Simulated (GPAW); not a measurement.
**Work function of 1T-TiSeTe monolayer at several levels**

How far do functional and basis move the work function of 1T-TiSeTe monolayer?

Program: GPAW 26.7.0. Level of theory: GPAW, PAW setups; layer in a repeated cell with vacuum, relaxation of atoms and in-plane cell, in the first sound run; inputs show where later runs differ. Results are calculated unless marked as measured.

Most raw output is cut from this account.

## 1. Set-up

The cell holds 3 atoms: 1 Te, 1 Ti and 1 Se. Cell: a = 3.645 Å, b = 3.645 Å, c = 21.534 Å, α = 90.0°, β = 90.0°, γ = 120.0°. Vacuum lies along c.

As a file:

```
Te Ti Se
1.0
     3.64500    0.00000    0.00000
    -1.82250    3.15666    0.00000
     0.00000    0.00000   21.53400
Te Ti Se
1 1 1
Direct
  0.66667 0.33333 0.41794
  0.00000 0.00000 0.50650
  0.33333 0.66667 0.58206
```

## 2. Relaxation

Forces are removed first; all later runs use this geometry.

Input file run.py:

```python
import json
import numpy as np
from ase import Atoms
from ase.filters import FrechetCellFilter
from ase.optimize import BFGS
from gpaw import GPAW, PW

slab = Atoms(
    ['Te', 'Ti', 'Se'],
    positions=[
        [1.82250, 1.05222, 9.00000],
        [0.00000, 0.00000, 10.90707],
        [-0.00000, 2.10444, 12.53401]],
    cell=[[3.645, 0.0, 0.0], [-1.8225, 3.15666, 0.0], [0.0, 0.0, 21.534]],
    pbc=[True, True, True])

slab.calc = GPAW(mode=PW(600), xc='PBE', kpts={'size': (9, 9, 1), 'gamma': True},
                 occupations={'name': 'fermi-dirac', 'width': 0.05}, nbands='160%',
                 convergence={'density': 1e-05}, maxiter=200,
                 symmetry={'tolerance': 1e-3}, txt='slab.txt')
result = {}
# The in-plane cell is free; stress needs a cell that repeats along all three vectors
path = []
opt = BFGS(FrechetCellFilter(slab, mask=[1, 1, 0, 0, 0, 1]), maxstep=0.2)
opt.attach(lambda: path.append((slab.get_potential_energy(), slab.positions.tolist(), slab.get_forces().tolist())))
result['relaxed'] = bool(opt.run(fmax=0.02, steps=45))
result['path'] = path
result['cell'] = slab.cell.tolist()
print('in-plane lattice', slab.cell.cellpar().round(4)[[0, 1, 5]])
energy = slab.get_potential_energy()
fermi = slab.calc.get_fermi_level()
v = slab.calc.get_electrostatic_potential().mean((0, 1)) - fermi
n = slab.calc.get_pseudo_density().mean((0, 1))
L = slab.cell[2, 2]
z = np.arange(len(v)) * L / len(v)
low, high = slab.positions[:, 2].min(), slab.positions[:, 2].max()
below, above = np.interp([low - 6.8, high + 6.8], z, v)
slopes = [np.interp(x, z, np.gradient(v, z)) for x in (low - 6.8, high + 6.8)]
eps = np.array([[slab.calc.get_eigenvalues(k, s) for k in range(len(slab.calc.get_ibz_k_points()))]
                for s in range(slab.calc.get_number_of_spins())]) - fermi
top, bottom = eps[eps < 0].max(), eps[eps > 0].min()
dipole = slab.get_dipole_moment()[2]
print(f'energy {energy:.4f} eV, Fermi level {fermi:.4f} eV, dipole {dipole:.5f} e A')
print(f'potential 6.8 A off the faces, from the Fermi level: lower {below:.4f} eV, upper {above:.4f} eV')
print(f'slope of the potential there: lower {slopes[0]:.5f}, upper {slopes[1]:.5f} eV/A')
print(f'nearest levels on the mesh: {top:.4f} and {bottom:.4f} eV')
print('magnetic moment', round(slab.get_magnetic_moment(), 3))
result.update(energy=energy, fermi=fermi, dipole=dipole, below=below, above=above, slopes=slopes, edges=[top, bottom],
              z=z.tolist(), v=v.tolist(), n=n.tolist(), positions=slab.positions.tolist(),
              forces=slab.get_forces(apply_constraint=False).tolist(), moments=slab.get_magnetic_moments().tolist())
json.dump(result, open('result.json', 'w'))
```

Started as:

```
$ OMP_NUM_THREADS=1 OPENBLAS_NUM_THREADS=1 python run.py
```

It took 7.4 min on 1 thread of Arm Neoverse V1, shared host; peak memory 0.37 GiB.

This step gave:

```yaml
dipole_along_the_normal: -0.01753 e·Å
levels_nearest_the_fermi_level_on_the_mesh: -0.03247, 0.003505 eV from the Fermi level
```

Electrostatic potential energy of an electron (without an applied field's), less the Fermi level, planar mean against z:

```tsv
z (Å)	electrostatic potential energy of an electron (without an applied field's), less the Fermi level, planar mean (eV)
0.0	4.94
0.5	4.93
1.0	4.93
1.5	4.92
2.0	4.91
2.5	4.91
3.0	4.90
3.5	4.89
4.0	4.89
4.5	4.88
5.0	4.87
5.5	4.87
6.0	4.85
6.5	4.81
7.0	4.68
7.5	4.14
8.0	2.00
8.5	-5.59
9.0	-18.4
9.5	-11.7
10.0	-3.06
10.5	-6.50
11.0	-12.5
11.5	-6.50
12.0	-9.74
12.5	-15.1
13.0	-1.78
13.5	3.47
14.0	4.69
14.5	4.95
15.0	5.01
15.5	5.01
16.0	5.01
16.5	5.00
17.0	5.00
17.5	4.99
18.0	4.98
18.5	4.98
19.0	4.97
19.5	4.96
20.0	4.96
20.5	4.95
21.0	4.95
```

The pseudo valence density, planar mean oscillates, so the rows of the table below give means over windows of 1 Å about each position, cut where the curve ends. Its maxima inside the range that stand out by 2 % of the span (Å: e/Å³): 8.6: 0.283, 9.6: 0.331, 11.0: 1.07, 12.7: 0.327. Its minima: 9.1: 0.103, 10.2: 0.281, 12.4: 0.192.

The pseudo valence density, planar mean by z; means over each step:

```tsv
z (Å)	pseudo valence density, planar mean (e/Å³)
5	3.7e-5
6	6.3e-4
7	0.0107
8	0.130
9	0.201
10	0.327
11	0.821
12	0.352
13	0.223
14	0.0262
15	0.00123
16	5.8e-5
```

The relaxation lowered the energy of the cell by 0.161 eV (energies extrapolated to zero smearing; the optimiser's log prints free energies). The largest force left on a free atom is 0.0039 eV/Å.

## 3. The slab's potential

The work function is the vacuum plateau of the electrostatic potential less the Fermi level; a dipole layer lets the two faces have plateaus of their own.

This step: GPAW, PAW setups; slab in vacuum (GPAW 26.7.0).

The cell differs from the one that the last finished run ended in (c 21.534 → 21.285 Å).

Edit run.py of step 2 so:

```diff
@@ -3,4 +3,2 @@
 from ase import Atoms
-from ase.filters import FrechetCellFilter
-from ase.optimize import BFGS
 from gpaw import GPAW, PW
@@ -10,21 +8,14 @@
     positions=[
-        [1.82250, 1.05222, 9.00000],
-        [0.00000, 0.00000, 10.90707],
-        [-0.00000, 2.10444, 12.53401]],
-    cell=[[3.645, 0.0, 0.0], [-1.8225, 3.15666, 0.0], [0.0, 0.0, 21.534]],
-    pbc=[True, True, True])
+        [1.81999, 1.05077, 9.00000],
+        [0.00000, -0.00000, 10.85767],
+        [0.00000, 2.10155, 12.28555]],
+    cell=[[3.63999, 0.0, 0.0], [-1.81999, 3.15232, 0.0], [0.0, 0.0, 21.2855]],
+    pbc=[True, True, False])
 
-slab.calc = GPAW(mode=PW(600), xc='PBE', kpts={'size': (9, 9, 1), 'gamma': True},
+slab.calc = GPAW(mode=PW(400), xc='PBE', kpts={'size': (9, 9, 1), 'gamma': True},
                  occupations={'name': 'fermi-dirac', 'width': 0.05}, nbands='160%',
                  convergence={'density': 1e-05}, maxiter=200,
+                 poissonsolver={'dipolelayer': 'xy'},
                  symmetry={'tolerance': 1e-3}, txt='slab.txt')
 result = {}
-# The in-plane cell is free; stress needs a cell that repeats along all three vectors
-path = []
-opt = BFGS(FrechetCellFilter(slab, mask=[1, 1, 0, 0, 0, 1]), maxstep=0.2)
-opt.attach(lambda: path.append((slab.get_potential_energy(), slab.positions.tolist(), slab.get_forces().tolist())))
-result['relaxed'] = bool(opt.run(fmax=0.02, steps=45))
-result['path'] = path
-result['cell'] = slab.cell.tolist()
-print('in-plane lattice', slab.cell.cellpar().round(4)[[0, 1, 5]])
 energy = slab.get_potential_energy()
```

It took 31 s on 1 thread; peak memory 0.2 GiB.

Numbers from this step:

```yaml
dipole_along_the_normal: -0.01303 e·Å
levels_nearest_the_fermi_level_on_the_mesh: -0.03209, 0.002796 eV from the Fermi level
upper_work_function: 5.040 eV
lower_work_function: 4.838 eV
```

The electrostatic potential energy of an electron (without an applied field's), less the Fermi level, planar mean by z:

z (Å), electrostatic potential energy of an electron (without an applied field's), less the Fermi level, planar mean (eV) and a bar from the least value:
```
      0.0        4.9 ##############################
      0.5        4.8 ##############################
      1.0        4.8 ##############################
      1.5        4.8 ##############################
      2.0        4.8 ##############################
      2.5        4.8 ##############################
      3.0        4.8 ##############################
      3.5        4.8 ##############################
      4.0        4.8 ##############################
      4.5        4.8 ##############################
      5.0        4.8 ##############################
      5.5        4.8 ##############################
      6.0        4.8 ##############################
      6.5        4.8 ##############################
      7.0        4.6 #############################
      7.5        3.9 #############################
      8.0        1.1 #########################
      8.5       -8.2 #############
      9.0      -19.0 
      9.5       -9.1 ############
     10.0       -2.8 ####################
     10.5       -8.3 #############
     11.0      -11.8 #########
     11.5       -5.8 ################
     12.0      -12.1 #########
     12.5      -12.6 ########
     13.0       -0.1 ########################
     13.5        3.9 #############################
     14.0        4.8 ##############################
     14.5        5.0 ##############################
     15.0        5.0 ##############################
     15.5        5.0 ##############################
     16.0        5.0 ##############################
     16.5        5.0 ##############################
     17.0        5.0 ##############################
     17.5        5.0 ##############################
     18.0        5.0 ##############################
     18.5        5.0 ##############################
     19.0        5.0 ##############################
     19.5        5.0 ##############################
     20.0        5.0 ##############################
     20.5        5.0 ##############################
     21.0        5.0 ##############################
```

The pseudo valence density, planar mean oscillates, so the rows of the table below give means over windows of 1 Å about each position, cut where the curve ends. Its maxima inside the range that stand out by 2 % of the span (Å: e/Å³): 8.5: 0.283, 9.6: 0.331, 10.9: 1.08, 12.8: 0.311. Its minima: 8.9: 0.104, 10.0: 0.276, 12.3: 0.198.

Pseudo valence density, planar mean against z; means over each step:

```tsv
z (Å)	pseudo valence density, planar mean (e/Å³)
5	5.1e-5
6	8.7e-4
7	0.0144
8	0.153
9	0.205
10	0.362
11	0.802
12	0.329
13	0.203
14	0.0201
15	9.1e-4
16	4.5e-5
```

The potential is flat to 2.4e-5 eV/Å where it is read, so the vacuum is wide enough.

## 4. Self-consistent run: xc = "RPBE"

The same geometry under RPBE, to see how far the functional moves the levels against the vacuum.

Edit run.py of step 3 so:

```diff
@@ -14,3 +14,3 @@
 
-slab.calc = GPAW(mode=PW(400), xc='PBE', kpts={'size': (9, 9, 1), 'gamma': True},
+slab.calc = GPAW(mode=PW(400), xc='RPBE', kpts={'size': (9, 9, 1), 'gamma': True},
                  occupations={'name': 'fermi-dirac', 'width': 0.05}, nbands='160%',
```

It took 31 s on 1 thread; peak memory 0.2 GiB.

This step gave:

```
dipole along the normal                    : -0.01376 e·Å
levels nearest the Fermi level on the mesh : -0.003455, 0.07791 eV from the Fermi level
upper work function                        : 4.938 eV
lower work function                        : 4.724 eV
```

Electrostatic potential energy of an electron (without an applied field's), less the Fermi level, planar mean against z:

```tsv
z (Å)	electrostatic potential energy of an electron (without an applied field's), less the Fermi level, planar mean (eV)
0	4.83
1	4.72
2	4.72
3	4.72
4	4.72
5	4.72
6	4.71
7	4.49
8	0.997
9	-19.1
10	-2.95
11	-11.9
12	-12.2
13	-0.229
14	4.68
15	4.93
16	4.94
17	4.94
18	4.94
19	4.94
20	4.94
21	4.91
```

Pseudo valence density, planar mean against z:

```tsv
z (Å)	pseudo valence density, planar mean (e/Å³)
5.0	4.1e-5
5.5	1.6e-4
6.0	6.4e-4
6.5	0.00254
7.0	0.00999
7.5	0.0413
8.0	0.145
8.5	0.280
9.0	0.119
9.5	0.315
10.0	0.276
10.5	0.659
11.0	0.971
11.5	0.437
12.0	0.344
12.5	0.276
13.0	0.217
13.5	0.0611
14.0	0.0134
14.5	0.00286
15.0	6.7e-4
15.5	1.5e-4
16.0	3.4e-5
```

Force by atom:

```tsv
atom	x (eV/Å)	y (eV/Å)	z (eV/Å)	size
Te1	0.000	0.000	-0.192	0.192
Ti2	0.000	0.000	-0.024	0.024
Se3	0.000	0.000	0.217	0.217
```

The upper face's work function is 4.938 eV, against 5.040 eV in the first plane-wave PBE run at this geometry.

## 5. Self-consistent run: xc = "revPBE"

The same geometry under revPBE, to see how far the functional moves the levels against the vacuum.

Edit run.py of step 4 so:

```diff
@@ -14,3 +14,3 @@
 
-slab.calc = GPAW(mode=PW(400), xc='RPBE', kpts={'size': (9, 9, 1), 'gamma': True},
+slab.calc = GPAW(mode=PW(400), xc='revPBE', kpts={'size': (9, 9, 1), 'gamma': True},
                  occupations={'name': 'fermi-dirac', 'width': 0.05}, nbands='160%',
```

Elapsed: 31 s, on 1 thread; peak memory 0.2 GiB.

Numbers from this step:

* dipole along the normal: -0.01349 e·Å
* levels nearest the Fermi level on the mesh: -0.001753, 0.07670 eV from the Fermi level
* upper work function: 4.941 eV
* lower work function: 4.731 eV

Table of electrostatic potential energy of an electron (without an applied field's), less the Fermi level, planar mean by z:

```tsv
z (Å)	electrostatic potential energy of an electron (without an applied field's), less the Fermi level, planar mean (eV)
0	4.84
1	4.73
2	4.73
3	4.73
4	4.73
5	4.73
6	4.72
7	4.51
8	1.02
9	-19.1
10	-2.92
11	-11.9
12	-12.2
13	-0.204
14	4.69
15	4.93
16	4.94
17	4.94
18	4.94
19	4.94
20	4.94
21	4.92
```

The upper face's work function is 4.941 eV, against 5.040 eV in the first plane-wave PBE run at this geometry.

## 6. OptPBE vdW: xc = "optPBE-vdW"

The same geometry under optPBE-vdW, to see how far the functional moves the levels against the vacuum (the van der Waals functionals take revPBE setups).

Edit run.py of step 5 so:

```diff
@@ -14,3 +14,3 @@
 
-slab.calc = GPAW(mode=PW(400), xc='revPBE', kpts={'size': (9, 9, 1), 'gamma': True},
+slab.calc = GPAW(mode=PW(400), xc='optPBE-vdW', kpts={'size': (9, 9, 1), 'gamma': True},
                  occupations={'name': 'fermi-dirac', 'width': 0.05}, nbands='160%',
```

The job ended after 45 s (1 thread; peak memory 0.37 GiB).

This step gave:

```
dipole along the normal                    : -0.01272 e·Å
levels nearest the Fermi level on the mesh : -0.01632, 0.08609 eV from the Fermi level
upper work function                        : 5.232 eV
lower work function                        : 5.034 eV
```

The upper face's work function is 5.232 eV, against 5.040 eV in the first plane-wave PBE run at this geometry.

## 7. Self-consistent run: xc = "LDA"

The same geometry under LDA, to see how far the functional moves the levels against the vacuum.

Edit run.py of step 6 so:

```diff
@@ -14,3 +14,3 @@
 
-slab.calc = GPAW(mode=PW(400), xc='optPBE-vdW', kpts={'size': (9, 9, 1), 'gamma': True},
+slab.calc = GPAW(mode=PW(400), xc='LDA', kpts={'size': (9, 9, 1), 'gamma': True},
                  occupations={'name': 'fermi-dirac', 'width': 0.05}, nbands='160%',
```

Elapsed: 29 s, on 1 thread; peak memory 0.19 GiB.

Numbers from this step:

| Property | Result |
| --- | --- |
| dipole along the normal | -0.01166 e·Å |
| levels nearest the Fermi level on the mesh | -0.03763, 0.01409 eV from the Fermi level |
| upper work function | 5.316 eV |
| lower work function | 5.135 eV |

The electrostatic potential energy of an electron (without an applied field's), less the Fermi level, planar mean by z:

```tsv
z (Å)	electrostatic potential energy of an electron (without an applied field's), less the Fermi level, planar mean (eV)
0.0	5.23
0.5	5.14
1.0	5.14
1.5	5.14
2.0	5.14
2.5	5.14
3.0	5.14
3.5	5.14
4.0	5.14
4.5	5.14
5.0	5.13
5.5	5.13
6.0	5.12
6.5	5.08
7.0	4.91
7.5	4.20
8.0	1.42
8.5	-7.87
9.0	-18.7
9.5	-8.78
10.0	-2.48
10.5	-7.92
11.0	-11.5
11.5	-5.49
12.0	-11.7
12.5	-12.3
13.0	0.162
13.5	4.16
14.0	5.07
14.5	5.26
15.0	5.31
15.5	5.31
16.0	5.32
16.5	5.32
17.0	5.32
17.5	5.32
18.0	5.32
18.5	5.32
19.0	5.32
19.5	5.32
20.0	5.32
20.5	5.32
21.0	5.29
```

The upper face's work function is 5.316 eV, against 5.040 eV in the first plane-wave PBE run at this geometry.

## 8. Self-consistent run: xc = "vdW-DF2"

The same geometry under vdW-DF2, to see how far the functional moves the levels against the vacuum (the van der Waals functionals take revPBE setups).

Edit run.py of step 7 so:

```diff
@@ -14,3 +14,3 @@
 
-slab.calc = GPAW(mode=PW(400), xc='LDA', kpts={'size': (9, 9, 1), 'gamma': True},
+slab.calc = GPAW(mode=PW(400), xc='vdW-DF2', kpts={'size': (9, 9, 1), 'gamma': True},
                  occupations={'name': 'fermi-dirac', 'width': 0.05}, nbands='160%',
```

Run time: 44 s. Hardware: 1 thread; peak memory 0.37 GiB.

Numbers from this step:

* dipole along the normal: -0.01212 e·Å
* levels nearest the Fermi level on the mesh: -3.06e-4, 0.09779 eV from the Fermi level
* upper work function: 5.340 eV
* lower work function: 5.152 eV

The upper face's work function is 5.340 eV, against 5.040 eV in the first plane-wave PBE run at this geometry.

## 9. Real-space grid: mode = "fd"

A real-space grid is a second complete basis, so it checks the plane-wave result.

Edit run.py of step 8 so:

```diff
@@ -3,3 +3,3 @@
 from ase import Atoms
-from gpaw import GPAW, PW
+from gpaw import GPAW
 
@@ -14,3 +14,3 @@
 
-slab.calc = GPAW(mode=PW(400), xc='vdW-DF2', kpts={'size': (9, 9, 1), 'gamma': True},
+slab.calc = GPAW(mode='fd', h=0.18, xc='PBE', kpts={'size': (9, 9, 1), 'gamma': True},
                  occupations={'name': 'fermi-dirac', 'width': 0.05}, nbands='160%',
```

Run time: 58 s. Hardware: 1 thread; peak memory 0.37 GiB.

Numbers from this step:

| Property | Result |
| --- | --- |
| dipole along the normal | -0.01269 e·Å |
| levels nearest the Fermi level on the mesh | -0.03275, 0.004705 eV from the Fermi level |
| upper work function | 5.042 eV |
| lower work function | 4.842 eV |

(Part 1 of 2 ends here.)

[Logs are printed without paths, hosts, clocks, repeated set-up lines and the standing remarks that a program may print on its own settings, such as how far it seeks lower states.]

[Hosts, paths, dates, database ids (printed as entryN), source tags and the programs' standing remarks are cut or masked in the printed files.]
